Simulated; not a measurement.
A self-consistent single point of Fe3Au (Fm-3m, 4 atoms in the cell) with the unnamed code.

Method: PBE (plane waves, PAW; the unnamed code).

```
CELL_PARAMETERS angstrom
      0.00000     3.12064     3.12064
      3.12064     0.00000     3.12064
      3.12064     3.12064     0.00000
ATOMIC_POSITIONS crystal
  Au 0.00000 0.00000 0.00000
  Fe 0.50000 0.50000 0.50000
  Fe 0.25000 0.25000 0.25000
  Fe 0.75000 0.75000 0.75000
```
Moments meant for the start (each program seeds them in its own way; μB, in the order of the atoms Au Fe Fe Fe): 0.0 4.0 4.0 4.0.

Reference input (self-consistent single point, DFT, PBE, plane waves, default PAW files): basis.ecutwfc = 420 eV; kpoints.mp_grid.grid = 9 9 9; hamiltonian.xc = pbe; hamiltonian.pseudopotentials = {kind: paw} (the program's default PAW files); magnetization.spin_polarized = true; scf.occupations.method = fermi_dirac; scf.occupations.width = 0.1 eV. This run's input differs from it in these lines:

```diff
@@ -24,4 +24,4 @@
   occupations:
-    method: fermi_dirac
-    width: 0.1
+    method: cold
+    width: 0.05
 output:
```

Output, abridged:

```
SCF iter   1: F=—  HF=-26594.894665 eV  |F-HF|=—  |Δ(HF+E_count)|=         —  Δρ=2.06e-1 (↑1.01e-1 ↓2.06e-1)  dr2=7.98e1  dr2_m=4.40e0  M=8.382 μB ∫|m|=8.550 μB  β_m=0.30  ethr=3.10e-3  ⟨swp⟩=6.1  Hψ=11320  notcnv=0  defer=12
Mixer restart at iter 1: flushing history
all-band conjugate gradients solve this SCF's bands
preconditioner: auto → Kerker (q_TF=auto, 2.773 Å⁻¹)
   [... lines left out ...]
SCF iter  14: F=—  HF=-26589.680319 eV  |F-HF|=—  |Δ(HF+E_count)|=   1.01e-6  S|Δr|=    0.00e0  Δρ=1.63e-5 (↑1.63e-5 ↓1.51e-5)  dr2=4.19e-7  dr2_m=1.97e-8  M=8.557 μB ∫|m|=9.121 μB  β_m=0.62  ethr=1.29e-8  ⟨swp⟩=1.6  Hψ=3111  notcnv=0  defer=340
SCF iter  15: F=-26589.680319 eV  HF=-26589.680319 eV  |F-HF|=9.38e-9  |Δ(HF+E_count)|=   3.15e-8  S|Δr|=    0.00e0  Δρ=3.91e-6 (↑3.91e-6 ↓3.08e-6)  dr2=1.53e-8  dr2_m=1.44e-9  M=8.557 μB ∫|m|=9.121 μB  ethr=1.49e-10  ⟨swp⟩=10.3  Hψ=14746  notcnv=0
SCF 1 converged in 15 iterations: F = -26589.680319 eV  dr2 = 1.53e-8
Stability not checked (fill_not_monotonic)
Magnetization: 8.5570 μB (37.7785 up, 29.2215 down)
Absolute magnetization: 9.1223 μB (∫|ρ↑−ρ↓|, with the PAW one-centre terms)
Spin contamination: 0.2552 ħ² per cell (⟨S²⟩ above its minimum at these occupations)
Per-site moments (μB) at R_I (Å): [(0.11941146802412483, 1.1148043970836086), (2.731768930581411, 1.1148043970836088), (2.96108896940232, 1.1148043970836088), (2.9610889694023195, 1.1148043970836086)]
Free energy (F): -26589.680319 eV
Internal energy: -26589.681920 eV  (E = F + TS)
E sigma→0 (E₀):  -26589.680853 eV
   [... lines left out ...]
Fermi energy:    15.986485 eV
   [... lines left out ...]
  atom   1  Au    -0.00000000     0.00000000    -0.00000000
   [... zero for the other atoms too ...]
--- Stress (GPa, compression-positive) ---
      -13.606774       0.000000       0.000000
        0.000000     -13.606774       0.000000
        0.000000       0.000000     -13.606774
  P = ⅓ Tr σ = -13.6068 GPa (-136.068 kbar)
  The stress holds the Pulay correction. Without it, at fixed plane waves, as pw.x and ABINIT print it: P = -13.6721 GPa
```

The run converged in 15 iterations. Against the reference run the free energy rises by 19.9 meV/atom, the pressure hardly changes (-13.52 to -13.61 GPa) and the size of the net moment stays at 2.14 μB/atom.

The starting cell was generated: these elements placed on a structure prototype, without a prior relaxation; it need not be a known phase or ordering of this composition. Its lattice was rescaled by a random factor within 2.5 % of one. The magnetic order is the one reached from the typed start; others were not searched systematically. With a pressure of about -14 GPa the cell is away from its equilibrium volume at this level. The unnamed code's pressure includes its estimate of the finite-basis (Pulay) stress.

Keys are those of the unnamed code.
